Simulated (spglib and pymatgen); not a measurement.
Space group I4/m (No. 87); a = 5.595 Å, b = 5.595 Å, c = 8.262 Å, α = 90.00°, β = 90.00°, γ = 90.00°

```tsv
atom	site	symmetry	x	y	z
Sr	4d	-4..	0.0000	0.5000	0.2500
Co	2b	4/m..	0.0000	0.0000	0.5000
W	2a	4/m..	0.0000	0.0000	0.0000
O	4e	4..	0.0000	0.0000	0.2364
O	8h	m..	0.2860	0.1998	0.0000
```

List the spots of the zero-order Laue zone for the beam along [101].

one of each Friedel pair, out to 0.96 1/Å (kinematic intensities, thin crystal, no double diffraction; above 0.5 % of the strongest):

```json
[
 {"hkl": "1 0 -1", "g (1/Å)": "0.216", "d (Å)": "4.633", "I (%)": "6.9"},
 {"hkl": "020", "g (1/Å)": "0.357", "d (Å)": "2.797", "I (%)": "100"},
 {"hkl": "1 -2 -1", "g (1/Å)": "0.418", "d (Å)": "2.395", "I (%)": "9.0"},
 {"hkl": "2 0 -2", "g (1/Å)": "0.432", "d (Å)": "2.316", "I (%)": "10"},
 {"hkl": "2 2 -2", "g (1/Å)": "0.561", "d (Å)": "1.784", "I (%)": "1.0"},
 {"hkl": "2 -2 -2", "g (1/Å)": "0.561", "d (Å)": "1.784", "I (%)": "1.0"},
 {"hkl": "3 0 -3", "g (1/Å)": "0.648", "d (Å)": "1.544", "I (%)": "0.5"},
 {"hkl": "040", "g (1/Å)": "0.715", "d (Å)": "1.399", "I (%)": "56"},
 {"hkl": "3 2 -3", "g (1/Å)": "0.740", "d (Å)": "1.352", "I (%)": "2.5"},
 {"hkl": "1 4 -1", "g (1/Å)": "0.747", "d (Å)": "1.339", "I (%)": "6.6"},
 {"hkl": "2 4 -2", "g (1/Å)": "0.835", "d (Å)": "1.197", "I (%)": "0.6"},
 {"hkl": "2 -4 -2", "g (1/Å)": "0.835", "d (Å)": "1.197", "I (%)": "0.7"},
 {"hkl": "4 0 -4", "g (1/Å)": "0.863", "d (Å)": "1.158", "I (%)": "36"},
 {"hkl": "4 2 -4", "g (1/Å)": "0.935", "d (Å)": "1.070", "I (%)": "19"},
 {"hkl": "4 -2 -4", "g (1/Å)": "0.935", "d (Å)": "1.070", "I (%)": "19"},
 {"hkl": "3 -4 -3", "g (1/Å)": "0.965", "d (Å)": "1.037", "I (%)": "1.3"}
]
```

Structure: Materials Project mp-18771, relaxed with DFT. (spglib and pymatgen; tolerance 0.01 Å.)
